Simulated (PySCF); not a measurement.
Gas-phase reaction: GeH3 + H + SiH2 ⇌ H3SiGeH3

Energies from PySCF, thermal terms from the rigid-rotor harmonic-oscillator model, ideal gas at 1 bar. † marks an energy on the PBE0/def2-TZVP geometry and frequencies. MP2 freezes the core. Open shells (unrestricted): GeH3 (multiplicity 2), H (multiplicity 2); the rest are closed-shell singlets. Ge: all electrons, no relativistic terms. GeH3: computed as isolated molecules; such fragments, hydroxides, amides, oligomers or adducts are transient or little studied in the gas. MP2 isn't extrapolated to the basis-set limit.

```tsv
level	ΔH°(298 K), kJ
BLYP/def2-TZVP†	-561
M06-2X/def2-TZVP†	[?]
MP2/def2-SVP†	-571
MP2/def2-TZVPP†	[?]
PBE0/def2-QZVP†	-594
r2SCAN/def2-TZVP†	[?]
ωB97M-V/def2-TZVP†	-588
```

Q: Fill in the missing entries.

A: 
- M06-2X/def2-TZVP†, ΔH°(298 K), kJ: -572
- MP2/def2-TZVPP†, ΔH°(298 K), kJ: -596
- r2SCAN/def2-TZVP†, ΔH°(298 K), kJ: -606
